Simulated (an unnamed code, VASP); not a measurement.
**ZnSi2S (ZnS/Si(110) interface): VASP beside the unnamed code**

Wanted: the spread between two codes on one cell, functional and k mesh. Of the first pair: The structure shown is the start of the unnamed-code relaxation below; VASP solves that cell, so the two are compared at the walk's first step.

Program: the unnamed code. Level of theory: plane waves, with VASP 6.6.1 beside it; PBE. Results are calculated unless marked as measured.

## Step 1: Starting point

The cell holds 32 atoms: 8 Zn, 8 S and 16 Si. Cell: a = 3.840 Å, b = 5.431 Å, c = 30.953 Å, α = 90.0°, β = 90.0°, γ = 90.0°. The structure's axis is c.

## Step 2: unnamed code: relaxation, PBE

The unnamed code runs on its default PAW (the set named soft_2) files.

The two programs are compared at the cell with which this relaxation starts, whose forces are those of its first step.

File input.yaml:

```yaml
crystal:
  lattice:
    - [3.8402969286, 0.0, 0.0]
    - [0.0, 5.431, 0.0]
    - [0.0, 0.0, 30.9525375437]
  atoms:
    - { symbol: Zn, position: [0.0, 0.000345987, 0.0] }
    - { symbol: S, position: [0.5, 0.749654013, 0.0] }
    - { symbol: Zn, position: [0.5, 0.500345987, 0.062286008] }
    - { symbol: S, position: [0.0, 0.249654013, 0.062286008] }
    - { symbol: Zn, position: [0.0, 0.000345987, 0.124572016] }
    - { symbol: S, position: [0.5, 0.749654013, 0.124572016] }
    - { symbol: Zn, position: [0.5, 0.500345987, 0.186858024] }
    - { symbol: S, position: [0.0, 0.249654013, 0.186858024] }
    - { symbol: Zn, position: [0.0, 0.000345987, 0.249144032] }
    - { symbol: S, position: [0.5, 0.749654013, 0.249144032] }
    - { symbol: Zn, position: [0.5, 0.500345987, 0.3114300399] }
    - { symbol: S, position: [0.0, 0.249654013, 0.3114300399] }
    - { symbol: Zn, position: [0.0, 0.000345987, 0.3737160479] }
    - { symbol: S, position: [0.5, 0.749654013, 0.3737160479] }
    - { symbol: Zn, position: [0.5, 0.500345987, 0.4360020559] }
    - { symbol: S, position: [0.0, 0.249654013, 0.4360020559] }
    - { symbol: Si, position: [0.0, 0.000719024, 0.4985020559] }
    - { symbol: Si, position: [0.5, 0.749280976, 0.4985020559] }
    - { symbol: Si, position: [0.5, 0.500719024, 0.5612160479] }
    - { symbol: Si, position: [0.0, 0.249280976, 0.5612160479] }
    - { symbol: Si, position: [0.0, 0.000719024, 0.6239300399] }
    - { symbol: Si, position: [0.5, 0.749280976, 0.6239300399] }
    - { symbol: Si, position: [0.5, 0.500719024, 0.686644032] }
    - { symbol: Si, position: [0.0, 0.249280976, 0.686644032] }
    - { symbol: Si, position: [0.0, 0.000719024, 0.749358024] }
    - { symbol: Si, position: [0.5, 0.749280976, 0.749358024] }
    - { symbol: Si, position: [0.5, 0.500719024, 0.812072016] }
    - { symbol: Si, position: [0.0, 0.249280976, 0.812072016] }
    - { symbol: Si, position: [0.0, 0.000719024, 0.874786008] }
    - { symbol: Si, position: [0.5, 0.749280976, 0.874786008] }
    - { symbol: Si, position: [0.5, 0.500719024, 0.9375] }
    - { symbol: Si, position: [0.0, 0.249280976, 0.9375] }
hamiltonian:
  xc: pbe
kpoints:
  mp_grid: { grid: [8, 6, 1] }
scf:
  occupations: { method: fermi_dirac, width: 0.01 }
  convergence: { dr2_threshold: 1.0e-09 }
output:
  eigenvalues: true
  write_potential: true
  write_density: true
  volumetric_format: npy
  elf: true
relax:
  cell: { fix: [a, b, alpha, beta, gamma] }
  f_tol: 0.01
  max_steps: 40
checkpoint:
  write: pbe.run
  compress: false
  write_wavefunctions: false
```

Started as:

```
> dft run input.yaml --threads 4 --pin off --max-ram 8192MiB --backend cpu --events-out ev --progress --plain --runs-dir out
```

Numbers of over 12 decimals in the logs are rounded to 6 here.

Output:

```text
Engine: dft, aarch64-unknown-linux-gnu
Pseudopotentials: kind: paw
Pseudopotential: Zn, paw, valence charge 12, recommended cutoff 420 eV (normal), Zn.paw
Pseudopotential: S, paw, valence charge 6, recommended cutoff 420 eV (normal), S.paw
Pseudopotential: Si, paw, valence charge 4, recommended cutoff 420 eV (normal), Si.paw
Functional definition: PBE
  parameter kappa = 0.804
  parameter beta = 0.066725
  exchange = pbe_x(kappa = kappa, mu = beta*pi^2/3)
  correlation = pbe_c(beta = beta)
Crystal: 32 atoms, lattice volume = 645.566 Å³
Basis set: ecut = 420 eV, 12621 PW (Γ), exchange–correlation on 54×80×432 points (8 copies of the dense FFT grid, shifted against one another)
Bands: 136, of which v1, the nominal top of the filled ones, is band 104 counted from 1 (103 counted from 0)
Symmetry: 4 space group operations
Space group: Pmn21 (ITA 31), of the structure as read, at distance tolerance 8.6e-5 Å
k-points: 20 of 48 (time reversal used)
Non-local potential: Zn, projectors of the file, l = 0: 2, l = 1: 2, l = 2: 3, l = 3: 1
Non-local potential: S, projectors of the file, l = 0: 2, l = 1: 2, l = 2: 2
Non-local potential: Si, projectors of the file, l = 0: 2, l = 1: 2, l = 2: 2
PAW form: soft (Blöchl's): semilocal exchange-correlation on the pseudo side does not see the compensation charge
PAW one-centre angular grid: Zn, 590 points (default); XC on 64 Gauss nodes
PAW one-centre angular grid: S, 110 points (default); XC on 64 Gauss nodes
PAW one-centre angular grid: Si, 110 points (default); XC on 64 Gauss nodes
Initial density: superposition of atomic densities (neutral atoms: chi_scale 0, normalization atom), corrected by the library's trained network
Initial wavefunctions: pseudopotential atomic-orbital guess
Functional: x = pbe(κ = 0.804, μ = 0.219515), c = pbe(β = 0.066725)
SCF iter   1: F=—  HF=-43953.402531 eV  |F-HF|=—  |Δ(HF+E_count)|=         —  Δρ=1.49e-3  dr2=4.71e-2  ethr=1.77e-3  ⟨swp⟩=6.5  Hψ=12005  notcnv=0  defer=238
preconditioner: auto → Resta (q_TF=auto, 2.259 Å⁻¹)  ε∞=6.0  [insulator: Δε(μ)=0.825 eV  Ē_g=9.411 eV  σ=0.010 eV  W_gap=1.00  n_scr=134 (ndim 8)  ℏωp=21.1 eV  f_vac=0.001  D(μ)=0.00/eV (n_scr^D=0)  ε∞_Penn≈6.0]
SCF iter   2: F=—  HF=-43953.401098 eV  |F-HF|=—  |Δ(HF+E_count)|=   1.43e-3  Δρ=7.45e-4  dr2=1.15e-2  ethr=2.26e-5  ⟨swp⟩=2.0  Hψ=5247  notcnv=0  defer=526
SCF iter   3: F=—  HF=-43953.400668 eV  |F-HF|=—  |Δ(HF+E_count)|=   4.29e-4  Δρ=4.41e-4  dr2=1.03e-3  ethr=5.54e-6  ⟨swp⟩=2.0  Hψ=3722  notcnv=0  defer=526
SCF iter   4: F=—  HF=-43953.400305 eV  |F-HF|=—  |Δ(HF+E_count)|=   3.63e-4  Δρ=1.64e-4  dr2=2.33e-4  ethr=4.95e-7  ⟨swp⟩=2.0  Hψ=3991  notcnv=0  defer=526
SCF iter   5: F=—  HF=-43953.400267 eV  |F-HF|=—  |Δ(HF+E_count)|=   3.75e-5  Δρ=4.48e-5  dr2=2.24e-5  ethr=1.12e-7  ⟨swp⟩=2.0  Hψ=3832  notcnv=0  defer=526
SCF iter   6: F=—  HF=-43953.400584 eV  |F-HF|=—  |Δ(HF+E_count)|=   3.16e-4  Δρ=1.49e-5  dr2=1.70e-6  ethr=1.08e-8  ⟨swp⟩=2.0  Hψ=3949  notcnv=0  defer=526
SCF iter   7: F=—  HF=-43953.400470 eV  |F-HF|=—  |Δ(HF+E_count)|=   1.14e-4  Δρ=1.72e-5  dr2=1.12e-6  ethr=8.17e-10  ⟨swp⟩=2.0  Hψ=4354  notcnv=0  defer=526
SCF iter   8: F=—  HF=-43953.400469 eV  |F-HF|=—  |Δ(HF+E_count)|=   5.59e-7  Δρ=2.36e-6  dr2=5.59e-8  ethr=5.38e-10  ⟨swp⟩=2.0  Hψ=3808  notcnv=0  defer=526
SCF iter   9: F=—  HF=-43953.400469 eV  |F-HF|=—  |Δ(HF+E_count)|=   2.50e-8  Δρ=5.75e-7  dr2=3.73e-9  ethr=2.69e-11  ⟨swp⟩=2.0  Hψ=4016  notcnv=0  defer=526
SCF iter  10: F=—  HF=-43953.400469 eV  |F-HF|=—  |Δ(HF+E_count)|=   2.74e-9  Δρ=6.28e-7  dr2=1.59e-9  ethr=1.00e-12  ⟨swp⟩=16.8  Hψ=22611  notcnv=0
SCF iter  11: F=-43953.400469 eV  HF=-43953.400469 eV  |F-HF|=1.75e-10  |Δ(HF+E_count)|=  8.22e-10  Δρ=2.11e-7  dr2=2.39e-10  ethr=1.00e-12  ⟨swp⟩=7.0  Hψ=13596  notcnv=0
SCF 1 converged in 11 iterations: F = -43953.400469 eV  dr2 = 2.39e-10
  greatest PAW one-centre occupation: 0.984 electrons in one spin orbital (limit 2), on the Zn atom at site 2 (counted from 0), in its partial waves of l = 2
relax step   1: F+E_penalty+E_count = -43953.40046904 eV  Δ(F+E_penalty+E_count) = +0.000e0 eV  max|allowed force component| = 9.117e-1 eV/Å  Δτ_max = 0.0000 Å  P = +0.705 GPa  Ω = 645.566 Å³  fix = [a, b, alpha, beta, gamma]  reactions: a +1.415, b +0.875 GPa  (11 SCF iters, accepted)
Crystal: 32 atoms, lattice volume = 646.016 Å³
Initial density: handed on by an earlier stage of this run
Initial wavefunctions: those handed on with the density
iter 1 solved again at ethr=4.22e-4 eV; its pass at ethr=3.10e-3 eV (dr2=8.77e-1 eV) is discarded
SCF iter   1: F=—  HF=-43953.839669 eV  |F-HF|=—  |Δ(HF+E_count)|=         —  Δρ=1.50e-2  dr2=8.91e-1  ethr=4.22e-4  ⟨swp⟩=3.6  Hψ=13816  notcnv=0
[...]
atom  28  Si     0.00000000    -0.00280237     0.00044580
  atom  29  Si     0.00000000     0.00503269    -0.00119657
  atom  30  Si     0.00000000     0.00341479     0.00059420
  atom  31  Si     0.00000000    -0.00306098     0.00289126
  atom  32  Si    -0.00000000    -0.00192708    -0.00174839
  max |Σ_I F_I| component: 2.48e-7 eV/Å
--- Stress (GPa, compression-positive) ---
        0.970029      -0.000000      -0.000000
       -0.000000       0.916746       0.000000
       -0.000000       0.000000       0.002950
  P = ⅓ Tr σ = 0.6299 GPa (6.299 kbar)
--- Band table (eV; the first three rows and the last of 20) ---
  k-point 0: bands = [... 100 lower, 6.1211, 6.3186, 6.3248, 6.4660, 7.3266, 7.5313, 7.5560, 7.6183, ... 28 higher]
  k-point 1: bands = [... 100 lower, 5.9906, 6.0411, 6.0863, 6.1530, 7.3020, 7.6479, 7.8387, 7.9754, ... 28 higher]
  k-point 2: bands = [... 100 lower, 5.4914, 5.5298, 5.6433, 5.7080, 7.4368, 7.7993, 8.0640, 8.1594, ... 28 higher]
  k-point 19: bands = [... 100 lower, 5.1156, 5.1156, 5.3479, 5.3479, 7.9510, 7.9510, 8.8007, 8.8007, ... 28 higher]
--- Relaxed structure (6 steps of the walk, 6 accepted, 1 SCFs on fresh bases) ---
  F+E_penalty+E_count = -43953.77033978 eV   max|allowed force component| = 5.033e-3 eV/Å   (the final SCF, on the basis selected at the relaxed cell)
  cell:  # Å, volume = 646.2721 Å³
    - [3.8402969286, 0, 0]
    - [0, 5.431, 0]
    - [0, 0, 30.986376]
  atoms:
    - { symbol: Zn, position: [0, -0.00406999, -0.00327837] }
    - { symbol: S, position: [0.500000, 0.723368, -0.000390906] }
    - { symbol: Zn, position: [0.500000, 0.459944, 0.062069] }
    - { symbol: S, position: [0, 0.212082, 0.063312] }
    - { symbol: Zn, position: [0, -0.036527, 0.125257] }
    - { symbol: S, position: [0.500000, 0.713051, 0.124048] }
    - { symbol: Zn, position: [0.500000, 0.463915, 0.186427] }
    - { symbol: S, position: [0, 0.213281, 0.187317] }
    - { symbol: Zn, position: [0, -0.036085, 0.249575] }
    - { symbol: S, position: [0.500000, 0.713281, 0.248685] }
    - { symbol: Zn, position: [0.500000, 0.463473, 0.310745] }
    - { symbol: S, position: [0, 0.213051, 0.311954] }
    - { symbol: Zn, position: [0, -0.040056, 0.373933] }
    - { symbol: S, position: [0.500000, 0.712082, 0.372690] }
    - { symbol: Zn, position: [0.500000, 0.495930, 0.439280] }
    - { symbol: S, position: [0, 0.223368, 0.436393] }
    - { symbol: Si, position: [0, 0.018845, 0.499855] }
    - { symbol: Si, position: [0.500000, 0.770439, 0.498621] }
    - { symbol: Si, position: [0.500000, 0.537631, 0.562488] }
    - { symbol: Si, position: [0, 0.286905, 0.560398] }
    - { symbol: Si, position: [0, 0.035712, 0.623193] }
    - { symbol: Si, position: [0.500000, 0.784588, 0.624933] }
    - { symbol: Si, position: [0.500000, 0.536061, 0.687420] }
    - { symbol: Si, position: [0, 0.284773, 0.685957] }
    - { symbol: Si, position: [0, 0.036061, 0.748582] }
    - { symbol: Si, position: [0.500000, 0.784773, 0.750045] }
    - { symbol: Si, position: [0.500000, 0.535712, 0.812809] }
    - { symbol: Si, position: [0, 0.284588, 0.811069] }
    - { symbol: Si, position: [0, 0.037631, 0.873514] }
    - { symbol: Si, position: [0.500000, 0.786905, 0.875604] }
    - { symbol: Si, position: [0.500000, 0.518845, 0.936147] }
    - { symbol: Si, position: [0, 0.270439, 0.937381] }
```

It took 11 min on 4 threads of Arm Neoverse V1, shared host; peak memory 2.7 GiB.

## Step 3: VASP: single point, PBE, start cell, pair 1

The same cell, functional, mesh and smearing now go to VASP, with its own data sets.

Lines of VASP's logs that name or quote its potential files are left out.

File INCAR:

```
SYSTEM = ZnSi2S
PREC = Accurate
ENCUT = 400
EDIFF = 1E-06
NELM = 120
ISMEAR = -1
SIGMA = 0.01
LREAL = Auto
ALGO = Normal
GGA = PE
NBANDS = 128
LORBIT = 11
LWAVE = .FALSE.
LCHARG = .FALSE.
ISIF = 2
LASPH = .TRUE.
GGA_COMPAT = .FALSE.
EFERMI = MIDGAP
KPAR = 4
```

File POSCAR:

```
ZnSi2S
1.0
    3.8402970000      0.0000000000      0.0000000000
    0.0000000000      5.4310000000      0.0000000000
    0.0000000000      0.0000000000     30.9525380000
Zn S Si
8 8 16
Direct
    0.9999999349      0.0003459768      0.0000000000
    0.4999999349      0.5003459768      0.0622860070
    0.9999999349      0.0003459768      0.1245720141
    0.4999999349      0.5003459768      0.1868580211
    0.9999999349      0.0003459768      0.2491440282
    0.4999999349      0.5003459768      0.3114300352
    0.9999999349      0.0003459768      0.3737160423
    0.4999999349      0.5003459768      0.4360020493
    0.4999999349      0.7496540232      0.0000000000
    0.9999999349      0.2496540232      0.0622860070
    0.4999999349      0.7496540232      0.1245720141
    0.9999999349      0.2496540232      0.1868580211
    0.4999999349      0.7496540232      0.2491440282
    0.9999999349      0.2496540232      0.3114300352
    0.4999999349      0.7496540232      0.3737160423
    0.9999999349      0.2496540232      0.4360020493
    0.9999999349      0.0007190204      0.4985020614
    0.4999999349      0.7492809796      0.4985020614
    0.4999999349      0.5007190204      0.5612160463
    0.9999999349      0.2492809796      0.5612160463
    0.9999999349      0.0007190204      0.6239300312
    0.4999999349      0.7492809796      0.6239300312
    0.4999999349      0.5007190204      0.6866440323
    0.9999999349      0.2492809796      0.6866440323
    0.9999999349      0.0007190204      0.7493580171
    0.4999999349      0.7492809796      0.7493580171
    0.4999999349      0.5007190204      0.8120720181
    0.9999999349      0.2492809796      0.8120720181
    0.9999999349      0.0007190204      0.8747860030
    0.4999999349      0.7492809796      0.8747860030
    0.4999999349      0.5007190204      0.9374999879
    0.9999999349      0.2492809796      0.9374999879
```

File KPOINTS:

```
Automatic mesh
0
Gamma
8 6 1
0 0 0
```

Potentials, in the order of the species: Zn, S and Si (PBE family, release 64).

Started as:

```
> mpirun -np 4 vasp_std
```

Output:

```text
[banner, memory and clock lines left out]
running    4 mpi-ranks, on    1 nodes
[...]
LDA part: xc-table for (Slater+PW92), standard interpolation
 POSCAR, INCAR and KPOINTS ok, starting setup
[...]
entering main loop
       N       E                     dE             d eps       ncg     rms          rms(c)
DAV:   1     0.133923148835E+04    0.13392E+04   -0.73977E+04  5120   0.136E+03
DAV:   2     0.676913778001E+02   -0.12715E+04   -0.12071E+04  5208   0.334E+02
DAV:   3    -0.132798274449E+03   -0.20049E+03   -0.19159E+03  5824   0.132E+02
DAV:   4    -0.145007703839E+03   -0.12209E+02   -0.12070E+02  5968   0.322E+01
[...]
DAV:  16    -0.140184935848E+03   -0.22025E-04   -0.45907E-05  6016   0.433E-02    0.148E-02
DAV:  17    -0.140184933562E+03    0.22853E-05   -0.13434E-05  6832   0.354E-02    0.748E-03
DAV:  18    -0.140184934133E+03   -0.57029E-06   -0.44051E-06  4760   0.816E-03
   1 F= -.14018493E+03 E0= -.14018493E+03  d E =-.437672E-19
```

OUTCAR, selected parts (step 3):

```text
  Total        5.3432745      3.1508831     -1.1306779      0.0000000      0.0000000      0.0000000
  in kB       13.2610279      7.8199142     -2.8061353      0.0000000      0.0000000      0.0000000
  external PRESSURE =       6.0916022 kB  Pullay stress =       0.0000000 kB

 POSITION                                       TOTAL-FORCE (eV/Angst)
 -----------------------------------------------------------------------------------
      3.84030      0.00188      0.00000         0.000000      0.365384     -0.275742
      1.92015      2.71738      1.92791         0.000000     -0.173638      0.064737
      3.84030      0.00188      3.85582         0.000000      0.072112     -0.010262
      1.92015      2.71738      5.78373         0.000000     -0.018384      0.017296
      3.84030      0.00188      7.71164         0.000000     -0.018384     -0.017296
      1.92015      2.71738      9.63955         0.000000      0.072112      0.010262
      3.84030      0.00188     11.56746         0.000000     -0.173638     -0.064737
      1.92015      2.71738     13.49537         0.000000      0.365384      0.275742
      1.92015      4.07137      0.00000         0.000000     -0.929942     -0.384100
      3.84030      1.35587      1.92791         0.000000     -0.140238      0.254699
      1.92015      4.07137      3.85582         0.000000      0.000156     -0.075490
      3.84030      1.35587      5.78373         0.000000      0.001494      0.041157
      1.92015      4.07137      7.71164         0.000000      0.001494     -0.041157
      3.84030      1.35587      9.63955         0.000000      0.000156      0.075490
[...]
-----------------------------------------------------------------------------------
    total drift:                                0.000896      0.001590      0.000281

  FREE ENERGIE OF THE ION-ELECTRON SYSTEM (eV)
  ---------------------------------------------------
  free  energy   TOTEN  =      -140.1849341327 eV

  energy  without entropy=     -140.1849341327  energy(sigma->0) =     -140.18493413

[... 3 further parts left out ...]
[key lines of the parts left out:]
E-fermi :   4.8782
```

The run ends at a pressure of 0.61 GPa, with forces up to 1.0 eV/Å.

## Step 4: Comparison

Known differences besides the potentials themselves: the cutoff is 420 eV in the unnamed code and 400 eV in VASP (PREC = Accurate, projectors in real space). Total energies have different zeros and are not compared.

Forces on 7 of the 32 atoms, those with the largest forces and the largest differences (eV/Å; atoms numbered as in POSCAR):

```csv
atom,"unnamed code x, y, z","VASP x, y, z"
Zn1,"0.000, 0.355, -0.265","0.000, 0.365, -0.276"
Zn8,"0.000, 0.355, 0.265","0.000, 0.365, 0.276"
S9,"0.000, -0.912, -0.366","0.000, -0.930, -0.384"
S16,"0.000, -0.912, 0.366","0.000, -0.930, 0.384"
Si18,"0.000, 0.193, -0.280","0.000, 0.200, -0.271"
Si20,"0.000, 0.298, -0.297","0.000, 0.300, -0.297"
Si30,"0.000, 0.298, 0.297","0.000, 0.300, 0.297"
```

The forces differ by 4.7 meV/Å r.m.s., which is 2.4 % of the r.m.s. force of 0.194 eV/Å (both taken over all components).

[end of part 1 of 2]

[Lines on the potential files, build, host, timing and source positions are cut from VASP's logs without a mark.]

[Logs are printed without paths, hosts, clocks, repeated set-up lines and the standing remarks that a program may print on its own settings, such as how far it seeks lower states.]

[Hosts, paths, dates, database ids (printed as entryN), source tags and the programs' standing remarks are cut or masked in the printed files.]

[VASP runs that did not converge can be left out without a line of their own.]
